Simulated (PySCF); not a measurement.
Homolysis of single bonds, series Al NH2-H. Gas-phase values, no solvent. Strings in code marks are SMILES.

Level of theory: TPSSh-D3(BJ)/def2-TZVP // B3LYP-D3(BJ)/def2-TZVP run with PySCF 2.14.0. 

```csv
species,dipole moment (D),highest occupied spin orbital (eV)
radical fragment (`[NH2]`),1.92,-7.83
radical fragment (`[NH2][Al][NH2]`),0.87,-4.97
whole molecule (`[AlH]([NH2])[NH2]`),1.25,–
radical fragment (`[NH2][AlH]`),1.23,-5.04
whole molecule (`[AlH2][NH2]`),1.31,–
radical fragment (`[AlH2]`),0.42,-5.17
```
